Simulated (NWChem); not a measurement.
Isomers of C2H6O2Si, each optimised at PBE0/def2-SVP with NWChem, gas phase unless a solvent is named. Flexible species stand in one conformer each, which need not be the lowest. Low-valent species are run as closed-shell singlets; no triplet was tried in these runs. Relative energies count from the lowest isomer at each level and are electronic, without zero-point energy, on those geometries. Shieldings are non-relativistic GIAO values without spin-orbit effects.

A: CC(=O)O[SiH3]
B: [SiH3]C1OCO1
C: CO[Si]OC
D: C[Si@@H](O)C=O

| quantity | A | B | C | D |
|---|---|---|---|---|
| relative energy, TPSSh/def2-SVP (kcal/mol) | 0.0 | 74.0 | 15.4 | [?] |
| relative energy, CAM-B3LYP/def2-SVP (kcal/mol) | 0.0 | 76.5 | 11.4 | [?] |
| orbital gap (eV), PBE0/def2-SVP | 8.25 | 7.58 | 6.02 | [?] |
| 29Si shift against tetramethylsilane, PBE0/pcSseg-1 (ppm) | -34.2 | -73.3 | 72.6 | [?] |

Fill in the missing entries.


- relative energy, TPSSh/def2-SVP (kcal/mol), D: 16.5
- relative energy, CAM-B3LYP/def2-SVP (kcal/mol), D: 14.7
- orbital gap (eV), PBE0/def2-SVP, D: 5.62
- 29Si shift against tetramethylsilane, PBE0/pcSseg-1 (ppm), D: -21.7
